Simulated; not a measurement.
## Transmission past a defect: armchair graphene nanoribbon (N = 6, H edges), divacancy of C and C

Aim: how much does this defect scatter, and at which energies?

Program: an electronic-structure code. Level of theory: DFT PBE, plane waves, PAW; relaxation of a wire's period, in the first sound run; inputs show where later runs differ. Results are calculated unless marked as measured.

### Step 1. The starting structure

The cell holds 16 atoms: 12 C and 4 H. Cell: a = 15.002 Å, b = 7.000 Å, c = 4.260 Å, α = 90.0°, β = 90.0°, γ = 90.0°. Vacuum lies along a and b. The structure's axis is c.

### Step 2. The relaxed wire

Band widths follow the bond lengths, so the wire is relaxed first. The atoms and the third cell vector are free; the box across stays fixed as vacuum. A Fermi-Dirac smearing is set since the result may be a metal. The pressure printed is a third of the stress's trace over the whole box, vacuum included; only the stress along the axis is relaxed.

File input.yaml:

```yaml
crystal:
  lattice:
    - [15.002, 0.0, 0.0]
    - [0.0, 7.0, 0.0]
    - [0.0, 0.0, 4.26]
  atoms:
    - { symbol: C, position: [0.295070469, 0.5, 0.0] }
    - { symbol: C, position: [0.459016086, 0.5, 0.0] }
    - { symbol: C, position: [0.622961703, 0.5, 0.0] }
    - { symbol: C, position: [0.295070469, 0.5, 0.333333333] }
    - { symbol: C, position: [0.459016086, 0.5, 0.333333333] }
    - { symbol: C, position: [0.622961703, 0.5, 0.333333333] }
    - { symbol: H, position: [0.766702755, 0.5, 0.374413146] }
    - { symbol: H, position: [0.233302226, 0.5, 0.458920188] }
    - { symbol: C, position: [0.377043278, 0.5, 0.5] }
    - { symbol: C, position: [0.540988895, 0.5, 0.5] }
    - { symbol: C, position: [0.704934512, 0.5, 0.5] }
    - { symbol: C, position: [0.377043278, 0.5, 0.833333333] }
    - { symbol: C, position: [0.540988895, 0.5, 0.833333333] }
    - { symbol: C, position: [0.704934512, 0.5, 0.833333333] }
    - { symbol: H, position: [0.233302226, 0.5, 0.874413146] }
    - { symbol: H, position: [0.766702755, 0.5, 0.958920188] }
kpoints:
  mp_grid: { grid: [1, 1, 19] }
scf:
  occupations: { method: fermi_dirac, width: 0.05 }
hamiltonian:
  xc: pbe
relax:
  cell: { fix: [a, b, alpha, beta, gamma] }
  max_steps: 60
```

Run with:

```console
dft run input.yaml --threads 4 --pin off --max-ram 16384MiB --backend cpu --events-out ev --progress --plain --runs-dir out
```

Numbers of over 12 decimals in the logs are rounded to 6 here.

The log of the run:

```text
Engine: dft, aarch64-unknown-linux-gnu
Pseudopotentials: kind: paw
Pseudopotential: C, paw, valence charge 4, recommended cutoff 420 eV (normal), C.paw
Pseudopotential: H, paw, valence charge 1, recommended cutoff 420 eV (normal), H.paw
Functional definition: PBE
  parameter kappa = 0.804
  parameter beta = 0.066725
  exchange = pbe_x(kappa = kappa, mu = beta*pi^2/3)
  correlation = pbe_c(beta = beta)
Crystal: 16 atoms, lattice volume = 447.360 Å³
Basis set: ecut = 420 eV, 8735 PW (Γ), exchange–correlation on 216×96×60 points (8 copies of the dense FFT grid, shifted against one another)
Bands: 42, of which v1, the nominal top of the filled ones, is band 26 counted from 1 (25 counted from 0)
Symmetry: 8 space group operations
Space group: Pmma (ITA 51), of the structure as read, at distance tolerance 7.6e-5 Å
k-points: 10 of 19
Non-local potential: C, projectors of the file, l = 0: 2, l = 1: 2, l = 2: 1
Non-local potential: H, projectors of the file, l = 0: 2, l = 1: 1
PAW form: soft (Blöchl's): semilocal exchange-correlation on the pseudo side does not see the compensation charge
PAW one-centre angular grid: C, 110 points (default); XC on 64 Gauss nodes
PAW one-centre angular grid: H, 110 points (default); XC on 64 Gauss nodes
Initial density: superposition of atomic densities (neutral atoms: chi_scale 0, normalization atom), corrected by the library's trained network
Initial wavefunctions: pseudopotential atomic-orbital guess
Functional: x = pbe(κ = 0.804, μ = 0.219515), c = pbe(β = 0.066725)
SCF iter   1: F=—  HF=-3074.349757 eV  |F-HF|=—  |Δ(HF+E_count)|=         —  Δρ=2.51e-3  dr2=1.08e-1  ethr=1.77e-3  ⟨swp⟩=9.4  Hψ=2466  notcnv=0  defer=61
preconditioner: auto → Resta (q_TF=auto, 1.906 Å⁻¹)  ε∞=1.8  [insulator: Δε(μ)=0.949 eV  Ē_g=13.966 eV  σ=0.050 eV  W_gap=1.00  n_scr=54 (ndim 8)  ℏωp=12.7 eV  f_vac=0.642  D(μ)=0.00/eV (n_scr^D=0)  ε∞_Penn≈1.8  vacuum switching on, ρ_ref=1.4e-2 e/Å³]
SCF iter   2: F=—  HF=-3074.329633 eV  |F-HF|=—  |Δ(HF+E_count)|=   2.01e-2  Δρ=2.06e-3  dr2=3.04e-2  ethr=2.08e-4  ⟨swp⟩=2.6  Hψ=709  notcnv=0  defer=92
SCF iter   3: F=—  HF=-3074.324548 eV  |F-HF|=—  |Δ(HF+E_count)|=   5.09e-3  Δρ=8.66e-4  dr2=3.66e-3  ethr=5.84e-5  ⟨swp⟩=2.0  Hψ=544  notcnv=0  defer=92
SCF iter   4: F=—  HF=-3074.325129 eV  |F-HF|=—  |Δ(HF+E_count)|=   5.81e-4  Δρ=2.51e-4  dr2=2.75e-4  ethr=7.04e-6  ⟨swp⟩=2.4  Hψ=614  notcnv=0  defer=92
SCF iter   5: F=—  HF=-3074.325425 eV  |F-HF|=—  |Δ(HF+E_count)|=   2.95e-4  Δρ=6.89e-5  dr2=2.03e-5  ethr=5.29e-7  ⟨swp⟩=2.2  Hψ=611  notcnv=0  defer=92
SCF iter   6: F=—  HF=-3074.325571 eV  |F-HF|=—  |Δ(HF+E_count)|=   1.46e-4  Δρ=2.25e-5  dr2=1.78e-6  ethr=3.90e-8  ⟨swp⟩=2.0  Hψ=693  notcnv=0  defer=92
SCF iter   7: F=-3074.325572 eV  HF=-3074.325571 eV  |F-HF|=9.00e-8  |Δ(HF+E_count)|=   2.86e-7  Δρ=4.54e-6  dr2=4.85e-8  ethr=1.92e-10  ⟨swp⟩=3.5  Hψ=1570  notcnv=0
SCF 1 converged in 7 iterations: F = -3074.325572 eV  dr2 = 4.85e-8
  greatest PAW one-centre occupation: 0.674 electrons in one spin orbital (limit 2), on the C atom at site 12 (counted from 0), in its partial waves of l = 0
relax step   1: F+E_penalty+E_count = -3074.32557155 eV  Δ(F+E_penalty+E_count) = +0.000e0 eV  max|allowed force component| = 2.219e0 eV/Å  Δτ_max = 0.0000 Å  P = +0.413 GPa  Ω = 447.360 Å³  fix = [a, b, alpha, beta, gamma]  reactions: a -0.037, b +0.099 GPa  (7 SCF iters, dr2 threshold 1.00e-7 eV, accepted)
Crystal: 16 atoms, lattice volume = 451.996 Å³
Basis set: ecut = 420 eV, 8807 PW (Γ), exchange–correlation on 216×96×60 points (8 copies of the dense FFT grid, shifted against one another)
Initial density: handed on by an earlier stage of this run
Initial wavefunctions: those handed on with the density
iter 1 solved again at ethr=1.72e-4 eV; its pass at ethr=3.10e-3 eV (dr2=8.96e-2 eV) is discarded
SCF iter   1: F=—  HF=-3074.557398 eV  |F-HF|=—  |Δ(HF+E_count)|=         —  Δρ=5.33e-3  dr2=9.40e-2  ethr=1.72e-4  ⟨swp⟩=4.4  Hψ=1881  notcnv=0
preconditioner: auto → Resta (q_TF=auto, 1.903 Å⁻¹)  ε∞=1.8  [insulator: Δε(μ)=1.049 eV  Ē_g=13.717 eV  σ=0.050 eV  W_gap=1.00  n_scr=54 (ndim 8)  ℏωp=12.6 eV  f_vac=0.649  D(μ)=0.00/eV (n_scr^D=0)  ε∞_Penn≈1.8  vacuum switching on, ρ_ref=1.4e-2 e/Å³]
SCF iter   2: F=—  HF=-3074.536433 eV  |F-HF|=—  |Δ(HF+E_count)|=   2.10e-2  Δρ=2.25e-3  dr2=1.46e-2  ethr=1.72e-4  ⟨swp⟩=2.2  Hψ=782  notcnv=0
SCF iter   3: F=—  HF=-3074.535134 eV  |F-HF|=—  |Δ(HF+E_count)|=   1.30e-3  Δρ=1.01e-3  dr2=3.41e-3  ethr=2.80e-5  ⟨swp⟩=2.5  Hψ=690  notcnv=0
SCF iter   4: F=—  HF=-3074.534939 eV  |F-HF|=—  |Δ(HF+E_count)|=   1.95e-4  Δρ=3.07e-4  dr2=3.08e-4  ethr=6.56e-6  ⟨swp⟩=2.3  Hψ=599  notcnv=0
SCF iter   5: F=—  HF=-3074.535112 eV  |F-HF|=—  |Δ(HF+E_count)|=   1.73e-4  Δρ=7.92e-5  dr2=2.52e-5  ethr=5.92e-7  ⟨swp⟩=2.1  Hψ=617  notcnv=0
SCF iter   6: F=-3074.535115 eV  HF=-3074.535114 eV  |F-HF|=4.72e-7  |Δ(HF+E_count)|=   2.73e-6  Δρ=1.97e-5  dr2=1.36e-6  ethr=3.08e-9  ⟨swp⟩=3.8  Hψ=1655  notcnv=0
SCF 2 converged in 6 iterations: F = -3074.535115 eV  dr2 = 1.36e-6
  greatest PAW one-centre occupation: 0.675 electrons in one spin orbital (limit 2), on the C atom at site 13 (counted from 0), in its partial waves of l = 0
relax step   2: F+E_penalty+E_count = -3074.53511496 eV  Δ(F+E_penalty+E_count) = -2.095e-1 eV  max|allowed force component| = 5.990e-1 eV/Å  Δτ_max = 0.0490 Å  P = +0.109 GPa  Ω = 451.996 Å³  energy of the carried Pulay correction = -4.346e-3 eV  fix = [a, b, alpha, beta, gamma]  reactions: a +0.184, b +0.087 GPa  (6 SCF iters, dr2 threshold 1.60e-6 eV, accepted)
Crystal: 16 atoms, lattice volume = 452.640 Å³
Basis set: ecut = 420 eV, 8831 PW (Γ), exchange–correlation on 216×96×60 points (8 copies of the dense FFT grid, shifted against one another)
iter 1 solved again at ethr=1.90e-5 eV; its pass at ethr=3.10e-3 eV (dr2=9.88e-3 eV) is discarded
SCF iter   1: F=—  HF=-3074.555135 eV  |F-HF|=—  |Δ(HF+E_count)|=         —  Δρ=1.72e-3  dr2=1.04e-2  ethr=1.90e-5  ⟨swp⟩=2.3  Hψ=1638  notcnv=0
preconditioner: auto → Resta (q_TF=auto, 1.902 Å⁻¹)  ε∞=1.8  [insulator: Δε(μ)=1.088 eV  Ē_g=13.722 eV  σ=0.050 eV  W_gap=1.00  n_scr=54 (ndim 8)  ℏωp=12.6 eV  f_vac=0.647  D(μ)=0.00/eV (n_scr^D=0)  ε∞_Penn≈1.8  vacuum switching on, ρ_ref=1.4e-2 e/Å³]
SCF iter   2: F=—  HF=-3074.552538 eV  |F-HF|=—  |Δ(HF+E_count)|=   2.60e-3  Δρ=7.12e-4  dr2=1.68e-3  ethr=1.90e-5  ⟨swp⟩=2.0  Hψ=608  notcnv=0
SCF iter   3: F=—  HF=-3074.552315 eV  |F-HF|=—  |Δ(HF+E_count)|=   2.23e-4  Δρ=3.32e-4  dr2=4.23e-4  ethr=3.24e-6  ⟨swp⟩=2.3  Hψ=647  notcnv=0
SCF iter   4: F=—  HF=-3074.552425 eV  |F-HF|=—  |Δ(HF+E_count)|=   1.10e-4  Δρ=8.54e-5  dr2=2.10e-5  ethr=8.13e-7  ⟨swp⟩=2.1  Hψ=597  notcnv=0
SCF iter   5: F=—  HF=-3074.552428 eV  |F-HF|=—  |Δ(HF+E_count)|=   2.63e-6  Δρ=2.14e-5  dr2=1.99e-6  ethr=4.04e-8  ⟨swp⟩=2.2  Hψ=647  notcnv=0
SCF iter   6: F=-3074.552428 eV  HF=-3074.552428 eV  |F-HF|=1.21e-8  |Δ(HF+E_count)|=   1.11e-7  Δρ=6.46e-6  dr2=1.46e-7  ethr=3.08e-9  ⟨swp⟩=5.0  Hψ=1321  notcnv=0
SCF 3 converged in 6 iterations: F = -3074.552428 eV  dr2 = 1.46e-7
  greatest PAW one-centre occupation: 0.677 electrons in one spin orbital (limit 2), on the C atom at site 13 (counted from 0), in its partial waves of l = 0
relax step   3: F+E_penalty+E_count = -3074.55242806 eV  Δ(F+E_penalty+E_count) = -1.731e-2 eV  max|allowed force component| = 8.162e-2 eV/Å  Δτ_max = 0.0129 Å  P = +0.067 GPa  Ω = 452.640 Å³  energy of the carried Pulay correction = -4.946e-3 eV  fix = [a, b, alpha, beta, gamma]  reactions: a -0.035, b +0.085 GPa  (6 SCF iters, dr2 threshold 1.60e-6 eV, accepted)
[...]
relax step   4: F+E_penalty+E_count = -3074.55266517 eV  Δ(F+E_penalty+E_count) = -2.371e-4 eV  max|allowed force component| = 3.281e-2 eV/Å  Δτ_max = 0.0013 Å  P = +0.026 GPa  Ω = 452.821 Å³  energy of the carried Pulay correction = -5.115e-3 eV  fix = [a, b, alpha, beta, gamma]  reactions: a -0.013, b +0.085 GPa  (4 SCF iters, dr2 threshold 4.16e-7 eV, accepted)
[...]
relax step   5: F+E_penalty+E_count = -3074.55271765 eV  Δ(F+E_penalty+E_count) = -5.249e-5 eV  max|allowed force component| = 3.434e-3 eV/Å  Δτ_max = 0.0006 Å  P = +0.032 GPa  Ω = 452.801 Å³  energy of the carried Pulay correction = -5.096e-3 eV  fix = [a, b, alpha, beta, gamma]  reactions: a +0.007, b +0.085 GPa  (4 SCF iters, dr2 threshold 6.73e-8 eV, accepted)
Initial wavefunctions: pseudopotential atomic-orbital guess (no wavefunctions were taken with the density)
iter 1 solved again at ethr=4.58e-7 eV; its pass at ethr=3.10e-3 eV (dr2=2.38e-4 eV) is discarded
SCF iter   1: F=—  HF=-3074.556679 eV  |F-HF|=—  |Δ(HF+E_count)|=         —  Δρ=6.59e-5  dr2=1.48e-6  ethr=4.58e-7  ⟨swp⟩=9.2  Hψ=4330  notcnv=0  defer=4
preconditioner: auto → Resta (q_TF=auto, 1.902 Å⁻¹)  ε∞=1.8  [insulator: Δε(μ)=1.113 eV  Ē_g=13.728 eV  σ=0.050 eV  W_gap=1.00  n_scr=54 (ndim 8)  ℏωp=12.6 eV  f_vac=0.648  D(μ)=0.00/eV (n_scr^D=0)  ε∞_Penn≈1.8  vacuum switching on, ρ_ref=1.4e-2 e/Å³]
SCF iter   2: F=—  HF=-3074.557607 eV  |F-HF|=—  |Δ(HF+E_count)|=   9.28e-4  Δρ=3.34e-5  dr2=3.68e-7  ethr=2.85e-9  ⟨swp⟩=2.9  Hψ=770  notcnv=0  defer=6
SCF iter   3: F=—  HF=-3074.557982 eV  |F-HF|=—  |Δ(HF+E_count)|=   3.74e-4  Δρ=3.71e-6  dr2=5.53e-8  ethr=7.07e-10  ⟨swp⟩=2.0  Hψ=744  notcnv=0  defer=8
SCF iter   4: F=—  HF=-3074.557989 eV  |F-HF|=—  |Δ(HF+E_count)|=   7.57e-6  Δρ=1.21e-6  dr2=8.63e-9  ethr=1.06e-10  ⟨swp⟩=2.0  Hψ=545  notcnv=0  defer=8
SCF iter   5: F=—  HF=-3074.557989 eV  |F-HF|=—  |Δ(HF+E_count)|=   6.63e-8  Δρ=5.16e-7  dr2=8.30e-10  ethr=1.66e-11  ⟨swp⟩=2.0  Hψ=529  notcnv=0  defer=8
SCF iter   6: F=-3074.557989 eV  HF=-3074.557989 eV  |F-HF|=6.28e-11  |Δ(HF+E_count)|=   5.35e-9  Δρ=1.43e-7  dr2=1.07e-10  ethr=1.00e-12  ⟨swp⟩=5.0  Hψ=1438  notcnv=0
SCF 6 converged in 6 iterations: F = -3074.557989 eV  dr2 = 1.07e-10
relax step   6: F+E_penalty+E_count = -3074.55798928 eV  Δ(F+E_penalty+E_count) = -5.272e-3 eV  max|allowed force component| = 2.805e-3 eV/Å  Δτ_max = 0.0000 Å  P = +0.046 GPa  Ω = 452.801 Å³  fix = [a, b, alpha, beta, gamma]  reactions: a +0.008, b +0.109 GPa  stress off target by 2.31e-2 GPa on what of the cell is left free  SCF on the basis re-selected at this cell (its energy is not comparable with the rows above)  (6 SCF iters)
basis re-selected at this cell: Δ(F+E_penalty+E_count) = -5.272e-3 eV, ΔP = +0.014 GPa vs the last step (what re-selecting the basis moved, of the pressure what is left beyond the Pulay correction that the steps carried, after the strain that the cell walked since its last selection, with what the two solves' SCF thresholds leave and, on support functions, any second-order correction that the steps lacked; it is no m [...]
SCF converged after 6 iterations
Free energy (F): -3074.557989 eV
Harris-Foulkes:  -3074.557989 eV  (|F-HF|=6.28e-11)
Internal energy: -3074.557987 eV  (E = F + TS)
E sigma→0 (E₀):  -3074.557988 eV
Entropy (-TS):   -0.000002 eV (-0.000 meV/atom)
Fermi energy:    -1.155890 eV
--- Per-component energies (eV) ---
  E_band       = -517.247382
  E_kinetic    = 1142.178901
  E_local      = -9699.735206  (includes V_loc(G=0)·N_el)
  E_nonlocal   = 334.701175
  E_hartree    = 4273.534453
  E_xc         = -610.394581
  E_vxc        = -757.151062  (∫ρ·V_xc dr)
  E_paw        = -1194.290697  (= ΣΔE_a)
  E_vpaw       = -84.304786  (= ΣTr[D̂ρ^β])
  E_aug_tail   = -0.005428  (compensation charges beyond the density's cutoff)
  E_ewald      = 2679.453395
  E_smearing   = -0.000002  (= −TS)
  E_closure    = -0.000000  (closes the sum)
  Σ components = -3074.557989   (vs F -3074.557989, Δ=0.00e0)
--- Forces (eV/Å), atoms counted from 1 ---
  atom   1  C      0.00138724    -0.00000000    -0.00280466
  atom   2  C     -0.00084978     0.00000000    -0.00098740
  atom   3  C     -0.00084859     0.00000000     0.00232381
  atom   4  C      0.00138724     0.00000000     0.00280466
  atom   5  C     -0.00084978     0.00000000     0.00098740
  atom   6  C     -0.00084859    -0.00000000    -0.00232381
  atom   7  H      0.00240445     0.00000000    -0.00062664
  atom   8  H     -0.00240445     0.00000000     0.00062664
  atom   9  C      0.00084859    -0.00000000     0.00232381
  atom  10  C      0.00084978     0.00000000    -0.00098740
  atom  11  C     -0.00138724    -0.00000000    -0.00280466
  atom  12  C      0.00084859     0.00000000    -0.00232381
  atom  13  C      0.00084978     0.00000000     0.00098740
  atom  14  C     -0.00138724     0.00000000     0.00280466
  atom  15  H     -0.00240445     0.00000000    -0.00062664
  atom  16  H      0.00240445     0.00000000     0.00062664
  max |Σ_I F_I| component: 1.73e-18 eV/Å
--- Stress (GPa, compression-positive) ---
        0.007560       0.000000       0.000000
        0.000000       0.108640       0.000000
        0.000000       0.000000       0.023138
  P = ⅓ Tr σ = 0.0464 GPa (0.464 kbar)
--- Relaxed structure (5 steps of the walk, 5 accepted, 1 SCFs on fresh bases) ---
  F+E_penalty+E_count = -3074.55798928 eV   max|allowed force component| = 2.805e-3 eV/Å   (the final SCF, on the basis selected at the relaxed cell)
  cell:  # Å, volume = 452.8012 Å³
    - [15.002, 0.0, 0.0]
    - [0.0, 7.0, 0.0]
    - [0.0, 0.0, 4.311817]
  atoms:
    - { symbol: C, position: [0.296865, 0.5, 0.00707722] }
    - { symbol: C, position: [0.458617, 0.5, 0.000435019] }
    - { symbol: C, position: [0.623195, 0.5, -0.0016888] }
    - { symbol: C, position: [0.296865, 0.5, 0.326256] }
    - { symbol: C, position: [0.458617, 0.5, 0.332898] }
    - { symbol: C, position: [0.623195, 0.5, 0.335022] }
    - { symbol: H, position: [0.767086, 0.5, 0.388178] }
    - { symbol: H, position: [0.232914, 0.5, 0.445155] }
    - { symbol: C, position: [0.376805, 0.5, 0.498311] }
    - { symbol: C, position: [0.541383, 0.5, 0.500435] }
    - { symbol: C, position: [0.703135, 0.5, 0.507077] }
    - { symbol: C, position: [0.376805, 0.5, 0.835022] }
    - { symbol: C, position: [0.541383, 0.5, 0.832898] }
    - { symbol: C, position: [0.703135, 0.5, 0.826256] }
    - { symbol: H, position: [0.232914, 0.5, 0.888178] }
    - { symbol: H, position: [0.767086, 0.5, 0.945155] }
```

Wall time 27 s (4 threads of Arm Neoverse N1, shared host); peak memory 0.87 GiB.

The steps of the relaxation:

```
step  energy less that of the first step (eV)  largest force component (eV/Å)  pressure (GPa)  volume (Å³)
   1                                   0.0000                          2.2187            0.41       447.36
   2                                  -0.2095                          0.5990            0.11       452.00
   3                                  -0.2269                          0.0816            0.07       452.64
   4                                  -0.2271                          0.0328            0.03       452.82
   5                                  -0.2271                          0.0034            0.03       452.80
  6*                                  -0.2324                          0.0028            0.05       452.80
```

Relaxation steps marked * repeat the geometry before them on a plane-wave basis chosen anew for their cell, so energy and pressure can jump there.

Forces are held to the 8 operations that the run works with; a distortion that breaks them can't arise in this run.

```
cell as run  before  after  change
      c (Å)   4.260  4.312  +1.2 %
```

The atoms that moved most (Å, along periodic axes as changes of fractional coordinates times the final cell, across vacuum about the mean position):

```
atom      dx     dy      dz  length
  H8  -0.006  0.000  -0.059   0.060
 H16   0.006  0.000  -0.059   0.060
 H15  -0.006  0.000   0.059   0.060
  H7   0.006  0.000   0.059   0.060
  C1   0.027  0.000   0.031   0.041
 C11  -0.027  0.000   0.031   0.041
  C4   0.027  0.000  -0.031   0.041
 C14  -0.027  0.000  -0.031   0.041
```

Numbers from this step:

```yaml
cell_length_along_the_wire: 4.312 Å
```

The cell's length comes to 4.312 Å with spin left out.

[end of part 1 of 4]

[Logs are printed without paths, hosts, clocks, repeated set-up lines and the standing remarks that a program may print on its own settings, such as how far it seeks lower states.]

[Hosts, paths, dates, database ids (printed as entryN), source tags and the programs' standing remarks are cut or masked in the printed files.]
